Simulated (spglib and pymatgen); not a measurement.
This cell was written in a non-standard basis with a shifted origin.

```cif
data_I6Rh2
_chemical_formula_sum 'I6 Rh2'
_space_group_name_H-M_alt 'P 1'
_space_group_IT_number 1
_cell_length_a 10.58606
_cell_length_b 6.86630
_cell_length_c 6.86620
_cell_angle_alpha 60.000
_cell_angle_beta 138.382
_cell_angle_gamma 121.485
loop_
_space_group_symop_operation_xyz
  'x, y, z'
loop_
_atom_site_label
_atom_site_type_symbol
_atom_site_fract_x
_atom_site_fract_y
_atom_site_fract_z
_atom_site_occupancy
I1 I 0.59310 0.52148 0.47882 1
I2 I 0.14910 0.02996 0.03482 1
I3 I 0.14825 0.38558 0.39073 1
I4 I 0.59395 0.80910 0.83643 1
I5 I 0.14910 0.67320 0.74834 1
I6 I 0.59310 0.16472 0.19234 1
Rh1 Rh 0.37110 0.43070 0.94686 1
Rh2 Rh 0.37110 0.76398 0.28030 1
```

What is the symmetry of this crystal? Give space group, standard cell and sites.

Monoclinic, point group 2/m, Pearson symbol mS16; the primitive cell holds 8 atoms. Sites, in one of the equivalent choices of origin:

Space group C2/m (No. 12); a = 6.866 Å, b = 11.893 Å, c = 7.108 Å, α = 90.00°, β = 107.15°, γ = 90.00°

```tsv
atom	site	symmetry	x	y	z
Rh	4g	2	0.0000	0.1666	0.0000
I	8j	1	0.2458	0.3216	0.2220
I	4i	m	0.2118	0.0000	0.2228
```

Coordinates from mp-1206891 of the Materials Project (computed, not measured). Analysis: spglib and pymatgen, 0.01 Å.
